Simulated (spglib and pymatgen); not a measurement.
```cif
data_Na16P8Se24
_chemical_formula_sum 'Na16 P8 Se24'
_space_group_name_H-M_alt 'Cmce'
_space_group_IT_number 64
_space_group_name_Hall '-C 2ac 2'
_cell_length_a 11.81591
_cell_length_b 13.27928
_cell_length_c 8.02166
_cell_angle_alpha 90.000
_cell_angle_beta 90.000
_cell_angle_gamma 90.000
loop_
_space_group_symop_operation_xyz
  'x, y, z'
  '-x, -y, -z'
  '-x+1/2, -y, z+1/2'
  'x+1/2, y, -z+1/2'
  'x, -y, -z'
  '-x, y, z'
  '-x+1/2, y, -z+1/2'
  'x+1/2, -y, z+1/2'
  'x+1/2, y+1/2, z'
  '-x+1/2, -y+1/2, -z'
  '-x, -y+1/2, z+1/2'
  'x, y+1/2, -z+1/2'
  'x+1/2, -y+1/2, -z'
  '-x+1/2, y+1/2, z'
  '-x, y+1/2, -z+1/2'
  'x, -y+1/2, z+1/2'
loop_
_atom_site_label
_atom_site_type_symbol
_atom_site_symmetry_multiplicity
_atom_site_Wyckoff_symbol
_atom_site_fract_x
_atom_site_fract_y
_atom_site_fract_z
_atom_site_occupancy
Na1 Na 8 e 0.25000 0.02781 0.25000 1
Na2 Na 8 f 0.00000 0.31528 0.34352 1
P1 P 8 f 0.00000 0.07820 0.44621 1
Se1 Se 16 g 0.15319 0.34625 0.03338 1
Se2 Se 8 f 0.00000 0.05323 0.17640 1
```

Which lines does a powder of this crystal give with neutron radiation (λ = 1.5401 Å)?

Simulated powder pattern, neutron, λ = 1.5401 Å (kinematic, ideal powder, no thermal factors, coherent scattering alone; the 30 strongest lines at most, above 1 %, up to 2θ = 90°):

```json
[
 {"2θ (°)": "14.91", "d (Å)": "5.937", "I/Imax (%)": "52", "hkl": "(111)"},
 {"2θ (°)": "14.98", "d (Å)": "5.908", "I/Imax (%)": "28", "hkl": "(200)"},
 {"2θ (°)": "24.14", "d (Å)": "3.683", "I/Imax (%)": "51", "hkl": "(131)"},
 {"2θ (°)": "25.92", "d (Å)": "3.433", "I/Imax (%)": "28", "hkl": "(022)"},
 {"2θ (°)": "26.05", "d (Å)": "3.416", "I/Imax (%)": "47", "hkl": "(311)"},
 {"2θ (°)": "29.08", "d (Å)": "3.068", "I/Imax (%)": "69", "hkl": "(041)"},
 {"2θ (°)": "32.37", "d (Å)": "2.762", "I/Imax (%)": "100", "hkl": "(331)"},
 {"2θ (°)": "32.86", "d (Å)": "2.722", "I/Imax (%)": "30", "hkl": "(241)"},
 {"2θ (°)": "33.16", "d (Å)": "2.699", "I/Imax (%)": "43", "hkl": "(420)"},
 {"2θ (°)": "35.02", "d (Å)": "2.559", "I/Imax (%)": "90", "hkl": "(113)"},
 {"2θ (°)": "35.05", "d (Å)": "2.557", "I/Imax (%)": "50", "hkl": "(042)"},
 {"2θ (°)": "37.78", "d (Å)": "2.379", "I/Imax (%)": "47", "hkl": "(402)"},
 {"2θ (°)": "42.43", "d (Å)": "2.128", "I/Imax (%)": "40", "hkl": "(441)"},
 {"2θ (°)": "45.80", "d (Å)": "1.979", "I/Imax (%)": "41", "hkl": "(333)"},
 {"2θ (°)": "46.04", "d (Å)": "1.969", "I/Imax (%)": "42", "hkl": "(600)"},
 {"2θ (°)": "47.02", "d (Å)": "1.930", "I/Imax (%)": "33", "hkl": "(352)"},
 {"2θ (°)": "51.54", "d (Å)": "1.771", "I/Imax (%)": "48", "hkl": "(314)+(460)"},
 {"2θ (°)": "52.05", "d (Å)": "1.755", "I/Imax (%)": "27", "hkl": "(513)"},
 {"2θ (°)": "54.86", "d (Å)": "1.672", "I/Imax (%)": "39", "hkl": "(371)"},
 {"2θ (°)": "55.38", "d (Å)": "1.657", "I/Imax (%)": "60", "hkl": "(334)+(641)"},
 {"2θ (°)": "56.75", "d (Å)": "1.620", "I/Imax (%)": "35", "hkl": "(462)"},
 {"2θ (°)": "58.10", "d (Å)": "1.586", "I/Imax (%)": "56", "hkl": "(154)"},
 {"2θ (°)": "59.68", "d (Å)": "1.548", "I/Imax (%)": "26", "hkl": "(731)"},
 {"2θ (°)": "64.65", "d (Å)": "1.440", "I/Imax (%)": "55", "hkl": "(373)"},
 {"2θ (°)": "65.72", "d (Å)": "1.419", "I/Imax (%)": "42", "hkl": "(713)"},
 {"2θ (°)": "67.89", "d (Å)": "1.379", "I/Imax (%)": "27", "hkl": "(425)"},
 {"2θ (°)": "68.88", "d (Å)": "1.362", "I/Imax (%)": "26", "hkl": "(391)"},
 {"2θ (°)": "73.69", "d (Å)": "1.284", "I/Imax (%)": "29", "hkl": "(193)"},
 {"2θ (°)": "83.06", "d (Å)": "1.161", "I/Imax (%)": "51", "hkl": "(754)"},
 {"2θ (°)": "83.23", "d (Å)": "1.159", "I/Imax (%)": "26", "hkl": "(4 10 2)"}
]
```

Coordinates from mp-567228 of the Materials Project (computed, not measured). Analysis: spglib and pymatgen, 0.01 Å.
